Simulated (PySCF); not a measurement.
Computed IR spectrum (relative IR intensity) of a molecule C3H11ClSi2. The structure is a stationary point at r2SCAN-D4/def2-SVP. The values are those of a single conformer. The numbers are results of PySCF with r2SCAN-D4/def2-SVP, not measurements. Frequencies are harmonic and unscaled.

Lines under 2 % of the strongest are left out, and lines within 2 cm⁻¹ are merged.

```
ν (cm⁻¹)  relative intensity
--------  ------------------
156                      2.3
192                      2.5
290                      2.7
429                       10
491                       15
501                      6.3
520                       35
650                       14
660                      4.1
744                       33
780                       83
798                       44
863                      100
931                       49
960                      6.0
977                      5.2
1040                      19
1249                     6.3
1253                      12
1416                     3.1
1429                     6.0
1474                     2.8
1477                     5.5
2198                      53
2215                      49
2222                      56
3020                     7.1
3030                      25
3078                     2.2
3121                      13
3130                     9.5
```

Q: Pick the molecule that these values belong to.
A) CC[SiH2][Si@H](C)Cl
B) C[Si@H](Cl)CC[SiH3]
C) [SiH3]CC(Cl)C[SiH3]
D) CC[Si@@](C)([SiH3])Cl

A: D, CC[Si@@](C)([SiH3])Cl
